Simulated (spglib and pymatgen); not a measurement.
```cif
data_B4Rb4Se12
_chemical_formula_sum 'Rb4 B4 Se12'
_space_group_name_H-M_alt 'P21/c'
_space_group_IT_number 14
_space_group_name_Hall '-P 2ybc'
_cell_length_a 7.50396
_cell_length_b 12.70116
_cell_length_c 6.28384
_cell_angle_alpha 90.000
_cell_angle_beta 104.657
_cell_angle_gamma 90.000
loop_
_atom_site_label
_atom_site_type_symbol
_atom_site_symmetry_multiplicity
_atom_site_Wyckoff_symbol
_atom_site_fract_x
_atom_site_fract_y
_atom_site_fract_z
_atom_site_occupancy
Rb1 Rb 4 e 0.25810 0.57781 0.20986 1
B1 B 4 e 0.29402 0.23191 0.30951 1
Se1 Se 4 e 0.06034 0.32066 0.31685 1
Se2 Se 4 e 0.19602 0.09235 0.15886 1
Se3 Se 4 e 0.45225 0.30336 0.12005 1
```

Q: Compute the powder pattern for Mo Kα radiation (λ = 0.71073 Å).

A: Simulated powder pattern, Mo Kα, λ = 0.71073 Å (kinematic, ideal powder, no thermal factors, no anomalous dispersion; the 30 strongest lines at most, above 1 %, up to 2θ = 45°):

```
2θ (°)  d (Å)  I/Imax (%)                hkl
------  -----  ----------  -----------------
6.42    6.351         8.4              (020)
6.46    6.303          31              (110)
9.93    4.104          10           (-1 2 1)
10.29   3.962          20              (111)
12.95   3.151          40              (220)
13.21   3.089         100           (-2 2 1)
13.43   3.040          21              (002)
13.57   3.009          16           (-1 1 2)
13.74   2.971          14              (131)
14.51   2.815          78              (041)
14.67   2.784         8.4           (-1 2 2)
15.83   2.581          14              (102)
15.86   2.576          16              (221)
16.15   2.529          11              (112)
16.50   2.476          18           (-2 2 2)
17.19   2.377          15              (310)
18.56   2.204          12              (132)
20.59   1.989          18           (-1 2 3)
21.99   1.863         9.7              (331)
22.41   1.829          20              (260)
22.57   1.816          11     (113)+(-2 6 1)
23.20   1.768          14           (-4 0 2)
23.47   1.748         8.1  (-1 6 2)+(-1 4 3)
24.41   1.681         9.0              (312)
24.67   1.663          16           (-2 6 2)
25.44   1.614          13           (-4 4 1)
25.55   1.607          12              (351)
25.85   1.589         7.7              (143)
26.31   1.561         7.7           (-3 4 3)
28.08   1.465         9.8  (-3 0 4)+(-3 5 3)
```

Structure: Materials Project mp-10552, relaxed with DFT. Analysis: spglib and pymatgen, 0.01 Å.
